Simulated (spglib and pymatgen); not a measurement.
## Er9(FeGe)10: one structure

Space group Immm (No. 71); a = 5.352 Å, b = 13.328 Å, c = 14.073 Å, α = 90.00°, β = 90.00°, γ = 90.00°

```json
[
 {"atom": "Er", "site": "8l", "symmetry": "m..", "x": "0.0000", "y": "0.3528", "z": "0.3636"},
 {"atom": "Er", "site": "4i", "symmetry": "mm2", "x": "0.0000", "y": "0.0000", "z": "0.1975"},
 {"atom": "Er", "site": "4g", "symmetry": "m2m", "x": "0.0000", "y": "0.2189", "z": "0.0000"},
 {"atom": "Er", "site": "2d", "symmetry": "mmm", "x": "0.0000", "y": "0.5000", "z": "0.0000"},
 {"atom": "Fe", "site": "16o", "symmetry": "1", "x": "0.2450", "y": "0.1439", "z": "0.3461"},
 {"atom": "Fe", "site": "4i", "symmetry": "mm2", "x": "0.0000", "y": "0.0000", "z": "0.4073"},
 {"atom": "Ge", "site": "4e", "symmetry": "2mm", "x": "0.2506", "y": "0.0000", "z": "0.0000"},
 {"atom": "Ge", "site": "8l", "symmetry": "m..", "x": "0.0000", "y": "0.2116", "z": "0.2054"},
 {"atom": "Ge", "site": "4j", "symmetry": "mm2", "x": "0.0000", "y": "0.5000", "z": "0.2082"},
 {"atom": "Ge", "site": "4h", "symmetry": "m2m", "x": "0.0000", "y": "0.1726", "z": "0.5000"}
]
```

### Question
List the strongest reflections for Cu Kα radiation (λ = 1.54184 Å).

### Answer
Simulated powder pattern, Cu Kα, λ = 1.54184 Å (kinematic, ideal powder, no thermal factors, no anomalous dispersion; the 30 strongest lines at most, above 1 %, up to 2θ = 90°):

```tsv
2θ (°)	d (Å)	I/Imax (%)	hkl
20.07	4.425	10	(013)
20.97	4.237	11	(031)
28.63	3.118	18	(123)
29.04	3.075	30	(132)
32.28	2.773	78	(141)
33.48	2.676	52	(200)
36.05	2.491	77	(105)
36.65	2.452	100	(134)
37.11	2.422	17	(143)
37.16	2.419	70	(044)
37.70	2.386	21	(150)
38.38	2.346	34	(006)
38.44	2.342	15	(222)
39.35	2.290	69	(213)
39.84	2.263	60	(231)
40.61	2.221	35	(060)
43.37	2.087	13	(240)
43.96	2.060	13	(233)
45.46	1.995	34	(145)
48.36	1.882	12	(107)
50.90	1.794	15	(170)
59.10	1.563	13	(341)
61.33	1.512	20	(237)
61.54	1.507	16	(305)
61.94	1.498	23	(334)
63.12	1.473	34	(273)
68.32	1.373	9.7	(345)
70.36	1.338	18	(400)
72.97	1.296	16	(0 4 10)
82.35	1.171	14	(444)
```

The structure is the DFT-relaxed one (GGA, GGA+U or r2SCAN) of Materials Project entry mp-1194174. By spglib and pymatgen, symprec 0.01 Å.
